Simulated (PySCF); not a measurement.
Gas-phase reaction: 3 SiF2 + 3 Cl2 ⇌ 2 SiCl3F + SiF4

Energies from PySCF (xtb for GFN2), thermal terms from the rigid-rotor harmonic-oscillator model, ideal gas at 1 bar. † marks an energy on the PBE0/def2-TZVP geometry and frequencies; other levels use their own. MP2 and CCSD(T) freeze the core. 6-31G* has spherical d functions here. All species are closed-shell singlets. B3LYP is the form with VWN-RPA correlation. MP2 isn't extrapolated to the basis-set limit; its ΔH°(298 K) is -1594.5 kJ in def2-SVP and -1605.4 kJ in def2-TZVPP. CCSD(T) isn't extrapolated to the basis-set limit; its ΔH°(298 K) is -1486.7 kJ in def2-SVP and -1509.9 kJ in def2-TZVPP. The harmonic model lacks anharmonicity and excited electronic states, which grow with temperature; levels with a mode under 35 cm⁻¹ are left out.

| level | ΔE electronic, kJ | ΔH°(298 K), kJ | ΔS°(298 K), J/K | ΔG°(1800 K), kJ |
|---|---|---|---|---|
| B3LYP/6-31G* | -1444 | -1422 | -494 | -576 |
| B3LYP/def2-TZVP† | -1421 | -1398 | -492 | -557 |
| CCSD(T)/def2-SVP† | -1509 | -1487 | -492 | -646 |
| GFN2-xTB | -1122 | -1102 | -460 | -324 |
| MP2/def2-SVP† | -1617 | -1595 | -492 | -753 |
| MP2/def2-TZVPP† | -1628 | -1605 | -492 | -764 |
| PBE0/def2-SVP† | -1552 | -1530 | -492 | -689 |
| PBE0/def2-TZVP | -1522 | -1499 | -492 | -658 |
| LDA/def2-TZVP† | -1537 | -1514 | -492 | -673 |
ΔH° is lowest at MP2/def2-TZVPP† and highest at GFN2-xTB. No reference value is set beside these.
